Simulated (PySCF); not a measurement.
Gas-phase reaction: SiH₂Cl + Cl → SiHCl₂ + H

Method: PySCF energies plus ideal-gas RRHO corrections (1 bar). † marks an energy on the PBE0/def2-TZVP geometry and frequencies. CCSD(T) freezes the core. Open shells (unrestricted): SiH₂Cl (multiplicity 2), Cl (multiplicity 2, electronic degeneracy 6), SiHCl₂ (multiplicity 2), H (multiplicity 2). Spin-orbit splitting is ignored; it lowers the true energy and changes the entropy of Cl. B3LYP is the form with VWN-RPA correlation. SiH₂Cl, SiHCl₂: computed as isolated molecules; such fragments, hydroxides, amides, oligomers or adducts are transient or little studied in the gas. CCSD(T) isn't extrapolated to the basis-set limit; its ΔH°(298 K) is -50.5 kJ in def2-SVP and -68.5 kJ in def2-TZVPP. The harmonic model lacks anharmonicity and excited electronic states, which grow with temperature; levels with a mode under 35 cm⁻¹ are left out.

ΔH° and ΔS° at 298 K: B3LYP/def2-TZVP† -64 kJ, -19 J/K; BLYP/def2-TZVP† -67 kJ, -19 J/K; CCSD(T)/def2-TZVPP† -68 kJ, -19 J/K.

Task: With the heat capacities included, give log10 K (1 bar) at 500, 600, 800, 1600, 2000 K from B3LYP/def2-TZVP†, BLYP/def2-TZVP†, CCSD(T)/def2-TZVPP†.

Result: 
```
T (K)  B3LYP/def2-TZVP†  BLYP/def2-TZVP†  CCSD(T)/def2-TZVPP†
-----  ----------------  ---------------  -------------------
500                 5.7              6.0                  6.2
600                 4.7              4.9                  5.1
800                 3.4              3.5                  3.7
1600                1.5              1.6                  1.6
2000                1.1              1.2                  1.2
```
